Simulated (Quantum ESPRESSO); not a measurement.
Quantum ESPRESSO run on Mg₂Ge (Fm-3m, 3 atoms in the cell): self-consistent single point

Level of theory: PBE, PseudoDojo standard norm-conserving (PBE) pseudopotentials (plane waves; Quantum ESPRESSO).

Input:

```fortran
&control
    calculation = 'scf',
    prefix = 'Mg2Ge',
    outdir = './work',
    pseudo_dir = './',
    tprnfor = .true.,
    tstress = .true.,
/
&system
    ibrav = 0,
    nat = 3,
    ntyp = 2,
    ecutwfc = 85,
    occupations = 'smearing',
    smearing = 'fd',
    degauss = 0.00147,
/
&electrons
    conv_thr = 1.0d-10,
    mixing_beta = 0.4,
/
ATOMIC_SPECIES
Mg    24.3050  Mg.upf
Ge    72.6300  Ge.upf
ATOMIC_POSITIONS crystal
Mg    0.25000000    0.25000000    0.25000000
Mg    0.75000000    0.75000000    0.75000000
Ge    0.00000000    0.00000000    0.00000000
K_POINTS automatic
7 7 7  0 0 0
CELL_PARAMETERS angstrom
   0.00000000     3.19500000     3.19500000
   3.19500000     0.00000000     3.19500000
   3.19500000     3.19500000     0.00000000
```

Log, with long lists cut:

```
     Message from routine setup:
     using ibrav=0 with symmetry is DISCOURAGED, use correct ibrav instead
     G-vector sticks info
     --------------------
     sticks:   dense  smooth     PW     G-vecs:    dense   smooth      PW
     Sum        1711    1711    499                46367    46367    7119

     bravais-lattice index     =            0
     lattice parameter (alat)  =       8.5386  a.u.
     unit-cell volume          =     440.1890 (a.u.)^3
     number of atoms/cell      =            3
     number of atomic types    =            2
     number of electrons       =        34.00
     number of Kohn-Sham states=           21
     kinetic-energy cutoff     =      85.0000  Ry
     charge density cutoff     =     340.0000  Ry
     scf convergence threshold =      1.0E-10
     mixing beta               =       0.4000
     number of iterations used =            8  plain     mixing
     Exchange-correlation= PBE
                           (   1   4   3   4   0   0   0)

     crystal axes: (cart. coord. in units of alat)
               a(1) = (   0.000000   0.707107   0.707107 )
               a(2) = (   0.707107   0.000000   0.707107 )
               a(3) = (   0.707107   0.707107   0.000000 )

     reciprocal axes: (cart. coord. in units 2 pi/alat)
               b(1) = ( -0.707107  0.707107  0.707107 )
               b(2) = (  0.707107 -0.707107  0.707107 )
               b(3) = (  0.707107  0.707107 -0.707107 )

     ./Mg.upf
     Pseudo is Norm-conserving, Zval = 10.0
     Using radial grid of 1510 points,  4 beta functions with:

     ./Ge.upf
     Pseudo is Norm-conserving + core correction, Zval = 14.0
     Using radial grid of 1560 points,  6 beta functions with:

     atomic species   valence    mass     pseudopotential
     Mg               10.00    24.30500     Mg( 1.00)
     Ge               14.00    72.63000     Ge( 1.00)

     48 Sym. Ops., with inversion, found

   Cartesian axes

     site n.     atom                  positions (alat units)
         1        Mg     tau(   1) = (   0.3535534   0.3535534   0.3535534  )
         2        Mg     tau(   2) = (   1.0606602   1.0606602   1.0606602  )
         3        Ge     tau(   3) = (   0.0000000   0.0000000   0.0000000  )

     number of k points=    20  Fermi-Dirac smearing, width (Ry)=  0.0015
                       cart. coord. in units 2pi/alat
        k(    1) = (   0.0000000   0.0000000   0.0000000), wk =   0.0058309
        k(    2) = (   0.1010153   0.1010153  -0.1010153), wk =   0.0466472
        k(    3) = (   0.2020305   0.2020305  -0.2020305), wk =   0.0466472
   [... 17 lines left out ...]

     Dense  grid:    46367 G-vectors     FFT dimensions: (  54,  54,  54)

     Initial potential from superposition of free atoms

     starting charge      33.9976, renormalised to      34.0000

     Self-consistent Calculation

     iteration #  1     ecut=    85.00 Ry     beta= 0.40
     Davidson diagonalization with overlap
     ethr =  1.00E-02,  avg # of iterations =  4.2

     Threshold (ethr) on eigenvalues was too large:
     Diagonalizing with lowered threshold

     Davidson diagonalization with overlap
     ethr =  3.59E-04,  avg # of iterations =  2.1

     total energy              =    -416.27652718 Ry
     estimated scf accuracy    <       0.11771352 Ry

     iteration #  2     ecut=    85.00 Ry     beta= 0.40
     Davidson diagonalization with overlap
     ethr =  3.46E-04,  avg # of iterations =  2.0

     total energy              =    -416.28628118 Ry
     estimated scf accuracy    <       0.01185838 Ry

     iteration #  3     ecut=    85.00 Ry     beta= 0.40
     Davidson diagonalization with overlap
     ethr =  3.49E-05,  avg # of iterations =  3.4

     total energy              =    -416.28702662 Ry
     estimated scf accuracy    <       0.00162782 Ry

   [... 5 blocks of this kind left out ...]

     iteration #  9     ecut=    85.00 Ry     beta= 0.40
     Davidson diagonalization with overlap
     ethr =  3.15E-12,  avg # of iterations =  4.5

     total energy              =    -416.28714227 Ry
     estimated scf accuracy    <          9.0E-10 Ry

     iteration # 10     ecut=    85.00 Ry     beta= 0.40
     Davidson diagonalization with overlap
     ethr =  2.64E-12,  avg # of iterations =  2.2

     End of self-consistent calculation

          k = 0.0000 0.0000 0.0000 (  5817 PWs)   bands (ev):

   -68.9615 -68.9587 -35.7387 -35.7387 -35.7387 -35.7252 -35.7252 -35.7252
   -16.5267 -16.5267 -16.5267 -16.5071 -16.5071  -2.5513   7.1913   7.1913
     7.1913   8.2028   9.9919   9.9919   9.9919

          k = 0.1010 0.1010-0.1010 (  5847 PWs)   bands (ev):

   -68.9614 -68.9589 -35.7381 -35.7380 -35.7380 -35.7260 -35.7259 -35.7259
   -16.5267 -16.5265 -16.5265 -16.5070 -16.5070  -2.3829   5.5955   6.9932
     6.9932   8.8128  10.3301  10.3301  10.6484

   [... 18 blocks of this kind left out ...]

     the Fermi energy is     7.3234 ev

!    total energy              =    -416.28714227 Ry
     estimated scf accuracy    <          5.0E-11 Ry
     smearing contrib. (-TS)   =      -0.00000056 Ry
     internal energy E=F+TS    =    -416.28714172 Ry

     The total energy is F=E-TS. E is the sum of the following terms:
     one-electron contribution =    -278.89354918 Ry
     hartree contribution      =     143.61243737 Ry
     xc contribution           =     -75.41065465 Ry
     ewald contribution        =    -205.59537526 Ry

     convergence has been achieved in  10 iterations

     Forces acting on atoms (cartesian axes, Ry/au):

     atom    1 type  1   force =     0.00000000   -0.00000000    0.00000000
   [... zero for the other atoms too ...]

     Total force =     0.000000     Total SCF correction =     0.000000

          total   stress  (Ry/bohr**3)                   (kbar)     P=        7.96
   0.00005411  -0.00000000  -0.00000000            7.96       -0.00       -0.00
  -0.00000000   0.00005411   0.00000000           -0.00        7.96        0.00
  -0.00000000   0.00000000   0.00005411           -0.00        0.00        7.96

   JOB DONE.
```

The run converged in 10 iterations.

The starting cell has typed, rounded lattice constants, without a prior relaxation at this level.

Cost on one core of a shared machine: roughly 40 s.
